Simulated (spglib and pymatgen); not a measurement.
Space group P-31m (No. 162); a = b = 6.8893 Å, c = 7.4173 Å, α = β = 90.00°, γ = 120.00°

```
atom  site  symmetry       x       y       z
----  ----  --------  ------  ------  ------
Al      2d       3.2  0.3333  0.6667  0.5000
Si      2e       3.m  0.0000  0.0000  0.3462
Te      6k       ..m  0.3535  0.3535  0.7387
```

### Question
List all atoms of the conventional cell.

### Answer
10 atoms, in fractional coordinates:

```csv
atom,x,y,z
Al,0.3333,0.6667,0.5000
Al,0.6667,0.3333,0.5000
Si,0.0000,0.0000,0.3462
Si,0.0000,0.0000,0.6538
Te,0.0000,0.3535,0.2613
Te,0.0000,0.6465,0.7387
Te,0.3535,0.0000,0.2613
Te,0.3535,0.3535,0.7387
Te,0.6465,0.0000,0.7387
Te,0.6465,0.6465,0.2613
```

The structure is the DFT-relaxed one (GGA, GGA+U or r2SCAN) of Materials Project entry mp-31220. (spglib and pymatgen; tolerance 0.01 Å.)
